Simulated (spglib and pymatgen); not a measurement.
```cif
data_Ca8Sn4
_chemical_formula_sum 'Ca8 Sn4'
_space_group_name_H-M_alt 'Fm-3m'
_space_group_IT_number 225
_space_group_name_Hall '-F 4 2 3'
_cell_length_a 7.56106
_cell_length_b 7.56106
_cell_length_c 7.56106
_cell_angle_alpha 90.000
_cell_angle_beta 90.000
_cell_angle_gamma 90.000
loop_
_atom_site_label
_atom_site_type_symbol
_atom_site_symmetry_multiplicity
_atom_site_Wyckoff_symbol
_atom_site_fract_x
_atom_site_fract_y
_atom_site_fract_z
_atom_site_occupancy
Ca1 Ca 8 c 0.25000 0.25000 0.25000 1
Sn1 Sn 4 a 0.00000 0.00000 0.00000 1
```

Problem. How many optical modes are there at Γ, of which symmetry, and which show in IR and Raman spectra?

Solution. Point group m-3m, 3 atoms in the primitive cell, 9 modes. Γ = T2g + 2T1u. Acoustic: T1u. IR active: T1u. Raman active: T2g. Silent: none. (Labels as in phonopy's character tables, standard setting.)

Coordinates from mp-1009730 of the Materials Project (computed, not measured). (spglib and pymatgen; tolerance 0.01 Å.)
